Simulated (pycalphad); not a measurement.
Phase fractions of Al-99.39Ce (wt.%)

Source of the numbers: pycalphad with the COST 507 light-alloy database (1999); pressure 1 atm. The database dates from 1999; later assessments differ in places, in temperatures and in the compounds included. Phase fractions are per mole of atoms.

```tsv
T (°C)	liquid	fcc	AL_CEND3H	AL_CEND3L
777	1.000	-	-	-
727	0.711	0.289	-	-
677	0.355	0.645	-	-
627	0.255	0.745	-	-
577	-	0.876	0.124	-
527	-	0.876	0.124	-
477	-	0.876	0.124	-
427	-	0.876	0.124	-
377	-	0.876	0.124	-
327	-	0.876	0.124	-
277	-	0.876	0.124	-
227	-	0.876	-	0.124
```

Database names, with the compositions (at.%) that they take in these runs: AL_CEND3H: Ce 75 Al 25; AL_CEND3L: Ce 75 Al 25.
